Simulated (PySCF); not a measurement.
C$_{2}$H$_{3}$O$_{3}$, charge -1, singlet, at a GFN2-xTB geometry (a state made from the parent by changing its charge) (in this run its highest filled SCF level lies above zero, so its values depend strongly on the basis, on diffuse functions most of all). Base run: PBE/cc-pVDZ run with PySCF.

PySCF was given this input:
```python
from pyscf import gto, scf, dft

mol = gto.Mole()
mol.atom = '''
    C    -1.76589659   -0.11200047   -0.02743657
    O    -0.53735807   -0.74233537   -0.16976307
    C     0.66761693    0.10054869    0.02363803
    O     1.68793855   -0.54610880   -0.12263381
    O     0.45977678    1.27447752    0.29095665
    H    -1.60536946    0.94715191    0.21412266
    H    -2.34484808   -0.58188131    0.78119396
    H    -2.34296257   -0.18482680   -0.96100357
'''
mol.basis = 'cc-pvdz'
mol.charge = -1
mol.verbose = 3
mol.build()

mf = dft.RKS(mol)
mf.xc = 'pbe'
mf.kernel()
mf.analyze()
```

The base run was repeated with changes; each row names its change, and settings that it needs were set with it.

```json
[
 {"change": "base", "ΔE vs base (kcal/mol)": "0.000", "outcome": "converged"},
 {"change": "charge = -1; multiplicity = 5", "ΔE vs base (kcal/mol)": "301.8", "outcome": "converged"},
 {"change": "charge = 0; multiplicity = 2", "ΔE vs base (kcal/mol)": "-", "outcome": "not converged"},
 {"change": "charge = -2; multiplicity = 2", "ΔE vs base (kcal/mol)": "191.8", "outcome": "converged"},
 {"change": "charge = 0; multiplicity = 4", "ΔE vs base (kcal/mol)": "-", "outcome": "not converged"},
 {"change": "charge = 0; multiplicity = 2; reference = restricted open-shell", "ΔE vs base (kcal/mol)": "-", "outcome": "not converged"},
 {"change": "charge = 0; multiplicity = 4; reference = restricted open-shell", "ΔE vs base (kcal/mol)": "-", "outcome": "not converged"},
 {"change": "charge = -1; multiplicity = 3", "ΔE vs base (kcal/mol)": "-", "outcome": "not converged"},
 {"change": "charge = -1; multiplicity = 3; reference = restricted open-shell", "ΔE vs base (kcal/mol)": "-", "outcome": "not converged"},
 {"change": "charge = 1; multiplicity = 1", "ΔE vs base (kcal/mol)": "-", "outcome": "not converged"},
 {"change": "reference = unrestricted", "ΔE vs base (kcal/mol)": "0.000", "outcome": "converged"},
 {"change": "charge = -1; multiplicity = 5; reference = restricted open-shell", "ΔE vs base (kcal/mol)": "-", "outcome": "not converged"}
]
```

Open shells are given as the SCF converged; they aren't shown to be the lowest states, and a large step between rows can be another state.

All states are at the same geometry, so the differences are vertical. Another spin state of an ion may lie lower. Anions depend strongly on diffuse functions, and one that lies above the neutral species isn't bound at this level. A row whose <S^2> is well above S(S+1) is a mixture of spin states.
